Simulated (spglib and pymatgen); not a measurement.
Space group I4₁/amd, origin choice 1 (No. 141); a = 5.960 Å, b = 5.960 Å, c = 14.773 Å, α = 90.00°, β = 90.00°, γ = 90.00°

```json
[
 {"atom": "Cs", "site": "4a", "symmetry": "-4m2", "x": "0.0000", "y": "0.0000", "z": "0.0000"},
 {"atom": "Se", "site": "4b", "symmetry": "-4m2", "x": "0.0000", "y": "0.0000", "z": "0.5000"},
 {"atom": "O", "site": "16h", "symmetry": ".m.", "x": "0.2678", "y": "0.0000", "z": "0.1863"}
]
```

Compute the powder pattern for Ag Kα radiation (λ = 0.560885 Å).

Simulated powder pattern, Ag Kα, λ = 0.560885 Å (kinematic, ideal powder, no thermal factors, no anomalous dispersion; the 30 strongest lines at most, above 1 %, up to 2θ = 30°):

| 2θ (°) | d (Å) | I/Imax (%) | hkl |
|---|---|---|---|
| 5.82 | 5.527 | 1.6 | (101) |
| 8.71 | 3.693 | 24 | (004) |
| 8.79 | 3.661 | 100 | (112) |
| 10.80 | 2.980 | 29 | (200) |
| 11.65 | 2.764 | 2.5 | (202) |
| 12.16 | 2.647 | 4.1 | (105) |
| 12.27 | 2.623 | 3.7 | (211) |
| 13.74 | 2.344 | 6.0 | (213) |
| 13.89 | 2.319 | 30 | (204) |
| 15.16 | 2.126 | 22 | (116) |
| 15.30 | 2.107 | 5.7 | (220) |
| 17.47 | 1.847 | 2.0 | (008) |
| 17.63 | 1.830 | 16 | (224) |
| 17.67 | 1.826 | 29 | (312) |
| 19.66 | 1.643 | 1.5 | (321) |
| 20.58 | 1.570 | 9.8 | (208) |
| 20.62 | 1.567 | 1.4 | (323) |
| 21.60 | 1.497 | 18 | (316) |
| 21.70 | 1.490 | 6.4 | (400) |
| 23.21 | 1.394 | 6.6 | (1 1 10) |
| 23.30 | 1.389 | 10 | (228) |
| 23.42 | 1.382 | 6.6 | (404) |
| 23.45 | 1.380 | 5.9 | (332) |
| 24.30 | 1.333 | 5.9 | (420) |
| 25.85 | 1.254 | 9.9 | (424) |
| 26.58 | 1.220 | 5.0 | (336) |
| 27.91 | 1.163 | 8.0 | (3 1 10) |
| 27.99 | 1.160 | 2.4 | (408) |
| 28.12 | 1.154 | 8.3 | (512) |
| 28.54 | 1.138 | 3.6 | (2 0 12) |

The structure is the DFT-relaxed one (GGA, GGA+U or r2SCAN) of Materials Project entry mp-1102197. By spglib and pymatgen, symprec 0.01 Å.
